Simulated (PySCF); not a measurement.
Gas-phase reaction: SnH2F2 + 2 SnF2 ⇌ SnH2 + 2 SnF3

Method: PySCF energies plus ideal-gas RRHO corrections (1 bar). † marks an energy on the PBE0/def2-TZVP geometry and frequencies; other levels use their own. CCSD(T) freezes the core. Open shells (unrestricted): SnF3 (multiplicity 2); the rest are closed-shell singlets. B3LYP is the form with VWN-RPA correlation. Sn: scalar-relativistic def2 core potential, no spin-orbit coupling. SnH2F2, SnH2, SnF3: computed as isolated molecules; such fragments, hydroxides, amides, oligomers or adducts are transient or little studied in the gas. CCSD(T) isn't extrapolated to the basis-set limit; its ΔH°(298 K) is 346.0 kJ in def2-SVP and 366.1 kJ in def2-TZVPP. The harmonic model lacks anharmonicity and excited electronic states, which grow with temperature; levels with a mode under 35 cm⁻¹ are left out.

| level | ΔE electronic, kJ | ΔH°(298 K), kJ | ΔS°(298 K), J/K | ΔG°(800 K), kJ |
|---|---|---|---|---|
| B3LYP/def2-TZVP† | 371 | 365 | 5 | 359 |
| BLYP/def2-TZVP† | 366 | 360 | 5 | 354 |
| CCSD(T)/def2-SVP† | 352 | 346 | 5 | 340 |
| CCSD(T)/def2-TZVPP† | 372 | 366 | 5 | 360 |
| HF/def2-TZVP† | 304 | 298 | 5 | 292 |
| PBE0/def2-QZVP† | 358 | 353 | 5 | 347 |
| PBE0/def2-SVP† | 353 | 347 | 5 | 341 |
| PBE0/def2-TZVP | 357 | 351 | 5 | 345 |
| ωB97M-V/def2-TZVP† | 369 | 364 | 5 | 358 |
ΔH° is lowest at HF/def2-TZVP† and highest at CCSD(T)/def2-TZVPP†. No reference value is set beside these.
